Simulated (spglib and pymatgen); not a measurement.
Film: Cs2RbCuF6, Fm-3m (No. 225), a = b = c = 9.2683 Å, α = β = γ = 90.00°.

Substrate: Cu, Fm-3m (No. 225), a = b = c = 3.5774 Å, α = β = γ = 90.00°; face (111).

Problem. How well do low-index faces of Cs2RbCuF6 match Cu (111)? Give a small common cell within about 3 % in length and 1 % in angle.

Solution. One answer among several that fit: lattice matching after Zur and McGill, cells up to 250 Å², about 3 % in length and 1 % in angle, strain as put on the film; geometry alone, chemistry at the interface ignored.

```csv
film face,film meshes,substrate meshes,area (Å²),side 1 (Å),side 2 (Å),angle (°),strain 1 (%),strain 2 (%)
(001),5,39,216.1,6.69,32.30,89.2,+2.1,-1.4
(110),4,45,249.4,6.69,37.26,89.3,+2.1,+0.5
(111),1,7,38.8,6.69,6.69,60.0,+2.1,+2.1
(211),2,39,216.1,6.69,32.30,89.2,+2.1,+0.6
```

Cu: Structure: Materials Project mp-30, relaxed with DFT.

Structure: Materials Project mp-1206535, relaxed with DFT. By spglib and pymatgen, symprec 0.01 Å.
